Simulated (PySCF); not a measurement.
Vertical excitations of a molecule C3H6O2Si from PySCF with TDA-CAM-B3LYP/def2-SVPD, as energy in eV (oscillator strength): 6.06 (0.027), 6.68 (0.051), 6.86 (0.094), 7.12 (0.010), 7.22 (0.005), 7.36 (0.020), 7.73 (0.099), 7.80 (0.014), 7.90 (0.012), 7.96 (0.016). Lowest triplet (TDA): 3.99 eV. Geometry optimised at B3LYP-D3(BJ)/def2-SVP. One conformer was computed; it need not be the lowest.

Task: Identify the compound among the candidates.
A) O[SiH2][C@@H]1C=CO1
B) C=C1OCO[SiH2]1
C) C[C@H]1O[SiH2]C1=O
D) O=C[C@H]1CO[SiH2]1

Result: A, O[SiH2][C@@H]1C=CO1
